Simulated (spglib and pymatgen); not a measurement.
Simulated powder pattern, Cu Kα1, λ = 1.54056 Å (kinematic, ideal powder, no thermal factors, no anomalous dispersion; the 14 strongest lines at most, above 1 %, up to 2θ = 90°):

```tsv
2θ (°)	I/Imax (%)
29.95	48
30.05	54
30.17	49
42.64	100
42.99	50
43.21	46
43.23	45
43.42	43
52.88	9.6
62.23	12
62.45	14
62.73	13
78.55	12
89.78	9.0
```

### Question
To which candidate does the pattern belong?
A) Cu5Sn4, P2₁/c (No. 14), a = 9.8490 Å, b = 7.3585 Å, c = 9.8058 Å, α = γ = 90.00°, β = 117.66°
B) CuAu3, I4/mmm (No. 139), a = b = 3.9813 Å, c = 8.1642 Å, α = β = γ = 90.00°
C) CuCl, P6₃mc (No. 186), a = b = 3.7811 Å, c = 6.2172 Å, α = β = 90.00°, γ = 120.00°
D) SnO2, Imma (No. 74), a = 6.4978 Å, b = 6.8289 Å, c = 6.8280 Å, α = β = γ = 90.00°

### Answer
A, Cu5Sn4, P2₁/c (No. 14), a = 9.8490 Å, b = 7.3585 Å, c = 9.8058 Å, α = γ = 90.00°, β = 117.66°

Other candidates: CuCl, DFT-relaxed, Materials Project mp-1184046; CuAu3, DFT-relaxed, Materials Project mp-1184018; SnO2, DFT-relaxed, Materials Project mp-1041584.

Structure: Materials Project mp-845, relaxed with DFT. Worked out with spglib and pymatgen to 0.01 Å.
